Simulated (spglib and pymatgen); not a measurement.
LuMgIn in P-62m

Space group P-62m (No. 189); a = b = 7.3769 Å, c = 4.5997 Å, α = β = 90.00°, γ = 120.00°

| atom | site | symmetry | x | y | z |
|---|---|---|---|---|---|
| Mg | 3g | m2m | 0.7576 | 0.7576 | 0.5000 |
| Lu | 3f | m2m | 0.0000 | 0.5623 | 0.0000 |
| In | 2d | -6.. | 0.3333 | 0.6667 | 0.5000 |
| In | 1a | -62m | 0.0000 | 0.0000 | 0.0000 |

Problem. Do the factor-group analysis of the Γ-point phonons.

Solution. Point group -6m2, 9 atoms in the primitive cell, 27 modes. Γ = 2A1' + 2A2' + 7E' + A1'' + 4A2'' + 2E''. Acoustic: E' + A2''. IR active: 6E' + 3A2''. Raman active: 2A1' + 6E' + 2E''. Silent: 2A2' + A1''. (Labels as in phonopy's character tables, standard setting.)

Structure: Materials Project mp-1205857, relaxed with DFT. (spglib and pymatgen; tolerance 0.01 Å.)
